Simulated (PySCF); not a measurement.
Gas-phase reaction: 4 (CH₃)₃Si → 4 H₂CSiH₂ + C₄H₈ (isobutene) + 2 C₂H₆

Computed with PySCF and rigid-rotor harmonic-oscillator thermochemistry at 1 bar. † marks an energy on the PBE0/def2-TZVP geometry and frequencies; other levels use their own. 6-31G* has spherical d functions here. Open shells (unrestricted): (CH₃)₃Si (multiplicity 2); the rest are closed-shell singlets. B3LYP is the form with VWN-RPA correlation. (CH₃)₃Si, H₂CSiH₂: computed as isolated molecules; such fragments, hydroxides, amides, oligomers or adducts are transient or little studied in the gas.

HF/6-31G* gives ΔH°(298 K) = 616 kJ.

### Question
What do HF/def2-TZVP†, B3LYP/def2-TZVP†, r2SCAN/def2-TZVP† give?

### Answer
HF/def2-TZVP†: 592 kJ; B3LYP/def2-TZVP†: 433 kJ; r2SCAN/def2-TZVP†: 569 kJ. For scale, ΔH°(298 K) is 616 kJ at this level, 491 kJ at ωB97M-V/def2-TZVP†, and runs from -58 to 616 kJ over the 19 levels computed († marks an energy on the PBE0/def2-TZVP geometry).
